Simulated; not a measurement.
# One base run on BaF₂ (R-3m, 3 atoms in the cell) and variants with one or two settings moved

```yaml
crystal:
  lattice:
    - [1.86492, 1.07671, 5.65393]
    - [-1.86492, 1.07671, 5.65393]
    - [0.00000, -2.15343, 5.65393]
  atoms:
    - { symbol: Ba, position: [0.00000, 0.00000, 0.00000] }
    - { symbol: F, position: [0.25200, 0.25200, 0.25200] }
    - { symbol: F, position: [0.74800, 0.74800, 0.74800] }
```

Base run A: PBE, self-consistent single point.

Its settings: kpoints.mp_grid.grid = 5 5 5; kpoints.mp_grid.shift = 0.5 0.5 0.5; hamiltonian.xc = pbe; hamiltonian.pseudopotentials = {kind: paw} (the program's default PAW files); scf.occupations.method = fermi_dirac; scf.occupations.width = 0.05 eV.

The starting cell was generated: these elements placed on a structure prototype, without a prior relaxation; it need not be a known phase or ordering of this composition. Its lattice was rescaled by a random factor within 2.5 % of one. In the base run, with a pressure of about 5 GPa the cell is away from its equilibrium volume at this level. The program's pressure includes its estimate of the finite-basis (Pulay) stress. Another mesh or the band path of this cell gives a smaller gap, so this value is not converged in the mesh.

ΔF is the free energy per atom less that of run A. A dash stands where there is no value to compare (another energy zero or no entropy term, no result, no spin, no clean gap, or a mesh too coarse for one). Absolute energies have different zeros for different potentials, functionals, Hubbard and dispersion terms and are not compared across them.

| run | change | ΔF (meV/atom) | pressure (GPa) | largest force (eV/Å) | gap on the mesh (eV) | k-points |
|---|---|---|---|---|---|---|
| A | base | 0.00 | 5.18 | 0.512 | 6.364 | 19 |
| B | scf.convergence.dr2_threshold: default (1e-07 eV) → 1e-05 eV | 0.00 | 5.18 | 0.512 | 6.364 | 19 |
| C | scf.occupations.method: fermi_dirac → fixed; scf.occupations.width: 0.05 eV → default | 0.00 | 5.18 | 0.512 | 6.364 | 19 |
| D | hamiltonian.dispersion: default → d3bjatm [PBE-D3BJ-ATM] | – | 4.34 | 0.508 | 6.364 | 19 |
| E | kpoints.mp_grid.grid: 5 5 5 → 25 25 25 | -0.02 | 5.18 | 0.511 | 6.191 | 1469 |
| F | scf.self_checks: default → high | 0.00 | 5.18 | 0.512 | 6.364 | 19 |
| G | scf.mixing.preconditioner: default (the program chose none) → ldos | 0.00 | 5.18 | 0.512 | 6.364 | 19 |
| H | scf.mixing.algorithm: default (the program chose MSR1) → anderson; scf.mixing.beta: default → 0.5 | 0.00 | 5.18 | 0.512 | 6.364 | 19 |

Run B against A: The free energy stays essentially unchanged (within 1 meV/atom), the pressure stays at 5.18 GPa, the largest force stays at 0.512 eV/Å and the gap on the mesh stays at 6.364 eV.

Run E against A: The free energy hardly moves (within 1 meV/atom), the pressure stays at 5.18 GPa, the largest force hardly changes (0.512 to 0.511 eV/Å) and the gap on the mesh goes from 6.364 to 6.191 eV.

Keys are those of the program.
